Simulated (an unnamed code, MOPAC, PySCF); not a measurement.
Constitutional and geometric isomers with formula C3H4O. All species are isolated molecules in the gas phase. One relaxed conformer stands for each flexible species; it need not be the lowest. Strings in code marks are SMILES.

Quantity: electronic energy of isomers of C3H4O relative to `C=CC=O` (C–C–C–O torsion 180°), in eV. The restricted reference of `C=C=CO`, `C=CC=O` and `CC1=CO1` is unstable towards unrestricted orbitals. Semi-empirical values (MOPAC) are differences of heats of formation.

Level 1: frozen-core CCSD(T)/cc-pVDZ // B3LYP-D3(BJ)/def2-TZVP (unnamed code)
Level 2: PBE/6-31G* // B3LYP-D3(BJ)/def2-TZVP (PySCF)
Level 3: HF/6-31G* // B3LYP-D3(BJ)/def2-TZVP (PySCF)
Level 4: PM6 // B3LYP-D3(BJ)/def2-TZVP (MOPAC)

| species | level 2 | level 3 | level 4 |
|---|---|---|---|
| `CC1=CO1` | 2.88 | 3.54 | 2.70 |
| `CC#CO` | 1.50 | 1.55 | 1.09 |
| `C=C1CO1` | 1.11 | 1.62 | 1.18 |
| `C=C=CO` | 1.30 | 1.58 | 0.74 |
| `C#CCO` | 1.68 | 1.55 | 0.91 |
| `OC1=CC1` (H–O–C–C torsion 180°) | 1.85 | 2.32 | 1.78 |
| `CC=C=O` | -0.123 | 0.072 | -0.415 |
| `C1[C@@H]2O[C@H]12` | 2.21 | 2.92 | 2.68 |

Task: What does level 1 give for each?

Result: 
- `CC1=CO1`: 3.23
- `CC#CO`: 1.46
- `C=C1CO1`: 1.48
- `C=C=CO`: 1.39
- `C#CCO`: 1.47
- `OC1=CC1` (H–O–C–C torsion 180°): 2.06
- `CC=C=O`: 0.016
- `C1[C@@H]2O[C@H]12`: 2.69
